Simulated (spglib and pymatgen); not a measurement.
YZnCuP2: a form to analyse

```
CELL_PARAMETERS angstrom
      3.95549     0.00000     0.00000
     -1.97775     3.42555     0.00000
      0.00000     0.00000     6.53154
ATOMIC_POSITIONS crystal
  Y  0.33333 0.66667 0.98454
  Zn 0.00000 0.00000 0.37651
  Cu 0.66667 0.33333 0.63951
  P  0.66667 0.33333 0.25670
  P  0.00000 0.00000 0.74274
```

Give it as an XYZ file.


```xyz
5
Lattice="3.9555 0.0000 0.0000 -1.9777 3.4256 0.0000 0.0000 0.0000 6.5315" Properties=species:S:1:pos:R:3 pbc="T T T"
Y      0.0000     2.2837     6.4306
Zn     0.0000     0.0000     2.4592
Cu     1.9777     1.1419     4.1770
P      1.9777     1.1419     1.6766
P      0.0000     0.0000     4.8512
```

Structure: Materials Project mp-1215705, relaxed with DFT. (spglib and pymatgen; tolerance 0.01 Å.)
